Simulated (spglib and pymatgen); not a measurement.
Space group P6₃/mmc (No. 194); a = 4.5130 Å, b = 4.5130 Å, c = 8.0869 Å, α = 90.00°, β = 90.00°, γ = 120.00°

| atom | site | symmetry | x | y | z |
|---|---|---|---|---|---|
| Eu | 2a | -3m. | 0.0000 | 0.0000 | 0.0000 |
| Ag | 2d | -6m2 | 0.6667 | 0.3333 | 0.2500 |
| As | 2c | -6m2 | 0.3333 | 0.6667 | 0.2500 |

In the conventional cell, repeated periodically, the Eu atom at (0.0000, 0.0000, 0.0000) of the first cell is replaced by Sc; no atom relaxes.

Question: Which space group has the crystal after this change?

Answer: Trigonal, point group -3m (order 12, from 24), Pearson symbol hP6. Sites in one of the equivalent settings:

Space group P-3m1 (No. 164); a = b = 4.513 Å, c = 8.087 Å, α = β = 90.00°, γ = 120.00°

| atom | site | symmetry | x | y | z |
|---|---|---|---|---|---|
| Eu | 1b | -3m. | 0.0000 | 0.0000 | 0.5000 |
| Sc | 1a | -3m. | 0.0000 | 0.0000 | 0.0000 |
| Ag | 2d | 3m. | 0.6667 | 0.3333 | 0.2500 |
| As | 2d | 3m. | 0.3333 | 0.6667 | 0.2500 |

Structure: Materials Project mp-21330, relaxed with DFT. Worked out with spglib and pymatgen to 0.01 Å.
